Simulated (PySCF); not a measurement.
Gas-phase reaction: 2 CF₄ → C₂F₆ + F₂

Computed with PySCF and rigid-rotor harmonic-oscillator thermochemistry at 1 bar. † marks an energy on the PBE0/def2-TZVP geometry and frequencies; other levels use their own. MP2 freezes the core. 6-31G* has spherical d functions here. All species are closed-shell singlets. B3LYP is the form with VWN-RPA correlation. MP2 isn't extrapolated to the basis-set limit; its ΔH°(298 K) is 571.8 kJ in def2-SVP and 552.9 kJ in def2-TZVPP. The harmonic model lacks anharmonicity and excited electronic states, which grow with temperature; levels with a mode under 35 cm⁻¹ are left out. Internal rotation in C₂F₆ is treated as a harmonic vibration of one conformer, which makes the entropy rough.

```tsv
level	ΔE electronic, kJ	ΔH°(298 K), kJ	ΔS°(298 K), J/K	ΔG°(1200 K), kJ
B3LYP/def2-TZVP†	524	521	11	502
HF/6-31G*	604	601	10	582
MP2/def2-SVP†	574	572	11	552
PBE/def2-SVP	527	524	14	501
PBE0/def2-SVP†	560	557	11	538
r2SCAN/def2-TZVP†	530	527	11	508
LDA/def2-TZVP†	537	534	11	515
ωB97M-V/def2-TZVP†	531	529	11	509
ωB97X-V/def2-TZVP†	527	524	11	505
```
ΔH° is lowest at B3LYP/def2-TZVP† and highest at HF/6-31G*. No reference value is set beside these.
